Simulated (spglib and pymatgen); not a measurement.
Space group Pnma (No. 62); a = 7.3802 Å, b = 6.4838 Å, c = 7.4213 Å, α = β = γ = 90.00°

```
atom  site  symmetry       x       y       z
----  ----  --------  ------  ------  ------
Fe      4c       .m.  0.1435  0.2500  0.7223
Fe      4a        -1  0.0000  0.0000  0.0000
P       4c       .m.  0.3750  0.2500  0.1366
O       8d         1  0.3711  0.0603  0.2604
O       4c       .m.  0.0394  0.2500  0.4828
O       4c       .m.  0.1045  0.7500  0.1357
O       4c       .m.  0.1984  0.2500  0.0231
```

Primitive lattice vectors (Å):
```
7.3802  0.0000  0.0000
0.0000  6.4838  0.0000
0.0000  0.0000  7.4213
```

Question: Give the reciprocal lattice vectors (with 2π) and the volume of the Brillouin zone.

Answer: rows in 1/Å:
```
0.8514  0.0000  0.0000
0.0000  0.9691  0.0000
0.0000  0.0000  0.8466
```

Zone volume 0.6985 Å⁻³.

Question: Reduce the Γ-centred 3×4×3 Monkhorst–Pack mesh by symmetry and time reversal: how many points are left?

Answer: 12 of 36.

The structure is the DFT-relaxed one (GGA, GGA+U or r2SCAN) of Materials Project entry mp-18307. By spglib and pymatgen, symprec 0.01 Å.
